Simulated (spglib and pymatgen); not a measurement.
```yaml
crystal:
  lattice:
    - [9.71786, 0.00000, 0.00000]
    - [0.00000, 5.92142, 0.00000]
    - [0.00000, 0.00000, 7.81233]
  atoms:
    - { symbol: Rb, position: [0.68254, 0.25000, 0.33748] }
    - { symbol: Rb, position: [0.31746, 0.75000, 0.66252] }
    - { symbol: Rb, position: [0.81746, 0.75000, 0.83748] }
    - { symbol: Rb, position: [0.18254, 0.25000, 0.16252] }
    - { symbol: Ga, position: [0.06214, 0.25000, 0.69315] }
    - { symbol: Ga, position: [0.93786, 0.75000, 0.30685] }
    - { symbol: Ga, position: [0.43786, 0.75000, 0.19315] }
    - { symbol: Ga, position: [0.56214, 0.25000, 0.80685] }
    - { symbol: H, position: [0.91153, 0.25000, 0.61412] }
    - { symbol: H, position: [0.08847, 0.75000, 0.38588] }
    - { symbol: H, position: [0.58847, 0.75000, 0.11412] }
    - { symbol: H, position: [0.41153, 0.25000, 0.88588] }
    - { symbol: H, position: [0.17959, 0.25000, 0.55060] }
    - { symbol: H, position: [0.82041, 0.75000, 0.44940] }
    - { symbol: H, position: [0.32041, 0.75000, 0.05060] }
    - { symbol: H, position: [0.67959, 0.25000, 0.94940] }
    - { symbol: H, position: [0.91816, 0.96866, 0.18747] }
    - { symbol: H, position: [0.08184, 0.03134, 0.81253] }
    - { symbol: H, position: [0.58184, 0.03134, 0.68747] }
    - { symbol: H, position: [0.41816, 0.96866, 0.31253] }
    - { symbol: H, position: [0.41816, 0.53134, 0.31253] }
    - { symbol: H, position: [0.58184, 0.46866, 0.68747] }
    - { symbol: H, position: [0.08184, 0.46866, 0.81253] }
    - { symbol: H, position: [0.91816, 0.53134, 0.18747] }
```

Q: Give the reciprocal lattice vectors (with 2π) and the volume of the Brillouin zone.

A: rows in 1/Å:
```
0.6466  0.0000  0.0000
0.0000  1.0611  0.0000
0.0000  0.0000  0.8043
```

Zone volume 0.5518 Å⁻³.

Q: Reduce the Γ-centred 6×8×6 Monkhorst–Pack mesh by symmetry and time reversal: how many points are left?

A: 80 of 288.

Coordinates from mp-1191353 of the Materials Project (computed, not measured). Analysis: spglib and pymatgen, 0.01 Å.
